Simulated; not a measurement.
Input for the program: SC-NEVPT2 on CASSCF(2,2)/def2-TZVPP on H2I2Si (SMILES I[SiH2]I), a point of a bond scan (R = 3.976 Å). Elements past Kr take the def2 small-core potentials; no spin–orbit coupling.

Input for the program:
```yaml
crystal:
  periodic: [false, false, false]
  atoms:
    - {symbol: Si, position_ang: [-0.01220099, -1.17808406, 0.03943979]}
    - {symbol: I, position_ang: [2.02978943, 0.17319391, 0.01774177]}
    - {symbol: I, position_ang: [-2.02578381, 0.21357461, -0.03068998]}
    - {symbol: H, position_ang: [-0.07346612, -3.29417250, 3.40533512]}
    - {symbol: H, position_ang: [-0.00659228, -2.04373402, -1.15197011]}
basis:
  gaussian:
    orbitals: def2-TZVPP
    pivot_positions_ang: [[-0.01220099, -1.17808406, 0.03943979], [2.02978943, 0.17319391, 0.01774177], [-2.02578381, 0.21357461, -0.03068998], [-0.07346612, -3.29417250, 3.40533512], [-0.00659228, -2.04373402, -1.15197011]]
magnetization: {spin_polarized: false}
correlation: {method: sc_nevpt2, electrons: outside_noble_gas, active_space: {window: {electrons: 2, orbitals: 2}}}
output: {orbitals: {seedname: ./end}}
```

Output:

```
WARN dft: RAYON_NUM_THREADS=4 ignored (pool sized by the plan → 4); use --threads N
Functional definition: HF
integrals: 0.16 GiB planned
1439 factors; integrals over basis functions are off by at most 3.0e-4 eV
mean field: 0.92 GiB planned
mean field evaluation 1: about -24031.5457 eV, gradient 2.2e1 eV
mean field evaluation 2: about -24031.6165 eV, gradient 2.3e1 eV
mean field evaluation 4: about -24034.8860 eV, gradient 2.7e0 eV
mean field evaluation 8: about -24034.9510 eV, gradient 5.6e-1 eV
mean field evaluation 16: about -24034.9532 eV, gradient 3.1e-6 eV
mean field evaluation 32: about -24034.9532 eV, gradient 3.1e-6 eV
mean field -24034.95322543 eV, -883.2682395580 hartree, gradient 3.1e-6 eV, S^2 0.000000; 2 other end points of the search recorded, 0 dependent functions left out; unrestricted orbitals would lower it
reference -24034.95322543 eV, -883.2682395580 hartree; 33, 33 occupied and 137, 137 virtual orbitals, 1439 factors
configuration interaction: 0.12 GiB planned
configuration interaction: 0.00 GiB planned
state -24038.34730232 eV, -883.3929695832 hartree
state -24038.34730232 eV, -883.3929695832 hartree; corrected -24048.47843866 eV, -883.7652819767 hartree
Total energy: -24048.47843866 eV, -883.7652819767 hartree
```

The calculation finished and met its thresholds.

Cost: around 40 core-seconds (rough).
